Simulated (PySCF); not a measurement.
Gas-phase reaction: 4 SiF₃NH₂ + SiH = 3 NH₃ + 4 SiF₃ + SiN

Computed with PySCF (xtb for GFN2) and rigid-rotor harmonic-oscillator thermochemistry at 1 bar. † marks an energy on the PBE0/def2-TZVP geometry and frequencies; other levels use their own. 6-31G* has spherical d functions here. Open shells (unrestricted): SiH (multiplicity 2, electronic degeneracy 4), SiF₃ (multiplicity 2), SiN (multiplicity 2); the rest are closed-shell singlets. GFN2 has no spin-polarisation term. Spin-orbit splitting is ignored; it lowers the true energy and changes the entropy of SiH. B3LYP is the form with VWN-RPA correlation. SiF₃NH₂: computed as isolated molecules; such fragments, hydroxides, amides, oligomers or adducts are transient or little studied in the gas. The harmonic model lacks anharmonicity and excited electronic states, which grow with temperature; levels with a mode under 35 cm⁻¹ are left out. Internal rotation in SiF₃NH₂ is treated as a harmonic vibration of one conformer, which makes the entropy rough.

ΔH° and ΔS° at 298 K: B3LYP/6-31G* 1196 kJ, 423 J/K; BLYP/def2-TZVP† 1066 kJ, 420 J/K; GFN2-xTB 1204 kJ, 406 J/K.

Question: With the heat capacities included, give log10 K (1 bar) at 600, 1000, 1600, 2000, 2500 K from B3LYP/6-31G*, BLYP/def2-TZVP†, GFN2-xTB.

Answer: 
```csv
T (K),B3LYP/6-31G*,BLYP/def2-TZVP†,GFN2-xTB
600,-82.4,-71.3,-84.0
1000,-41.5,-34.9,-42.9
1600,-19.0,-15.0,-20.3
2000,-11.7,-8.5,-13.0
2500,-6.0,-3.5,-7.3
```
